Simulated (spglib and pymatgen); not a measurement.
# Si2W: one structure

Space group P6₂22 (No. 180); a = b = 4.617 Å, c = 6.653 Å, α = β = 90.00°, γ = 120.00°

| atom | site | symmetry | x | y | z |
|---|---|---|---|---|---|
| Si | 6j | ..2 | 0.3272 | 0.1636 | 0.1667 |
| W | 3d | 222 | 0.5000 | 0.0000 | 0.5000 |

Compute the powder pattern for Ag Kα radiation (λ = 0.560885 Å).

Simulated powder pattern, Ag Kα, λ = 0.560885 Å (kinematic, ideal powder, no thermal factors, no anomalous dispersion; the 30 strongest lines at most, above 1 %, up to 2θ = 30°):

| 2θ (°) | d (Å) | I/Imax (%) | hkl |
|---|---|---|---|
| 8.04 | 3.998 | 17 | (1 0 -1 0) |
| 9.39 | 3.427 | 100 | (1 0 -1 1) |
| 12.59 | 2.557 | 50 | (1 0 -1 2) |
| 13.96 | 2.308 | 12 | (1 1 -2 0) |
| 14.53 | 2.218 | 31 | (0003) |
| 14.78 | 2.181 | 80 | (1 1 -2 1) |
| 16.13 | 1.999 | 30 | (2 0 -2 0) |
| 16.63 | 1.939 | 5.9 | (1 0 -1 3) |
| 17.01 | 1.897 | 55 | (1 1 -2 2) |
| 20.20 | 1.599 | 8.5 | (1 1 -2 3) |
| 21.04 | 1.536 | 13 | (1 0 -1 4) |
| 21.39 | 1.511 | 3.4 | (2 1 -3 0) |
| 21.77 | 1.485 | 27 | (2 0 -2 3) |
| 21.94 | 1.474 | 23 | (2 1 -3 1) |
| 23.52 | 1.376 | 19 | (2 1 -3 2) |
| 23.99 | 1.349 | 21 | (1 1 -2 4) |
| 24.29 | 1.333 | 2.5 | (3 0 -3 0) |
| 24.78 | 1.307 | 19 | (3 0 -3 1) |
| 25.67 | 1.263 | 7.3 | (1 0 -1 5) |
| 25.95 | 1.249 | 3.9 | (2 1 -3 3) |
| 26.20 | 1.237 | 16 | (3 0 -3 2) |
| 28.12 | 1.154 | 14 | (2 2 -4 0) |
| 28.16 | 1.153 | 13 | (1 1 -2 5) |
| 28.42 | 1.142 | 3.0 | (3 0 -3 3) |
| 29.04 | 1.119 | 9.9 | (2 1 -3 4) |
| 29.30 | 1.109 | 5.3 | (0006)+(3 1 -4 0) |
| 29.71 | 1.094 | 9.3 | (3 1 -4 1) |

Structure: Materials Project mp-8939, relaxed with DFT. (spglib and pymatgen; tolerance 0.01 Å.)
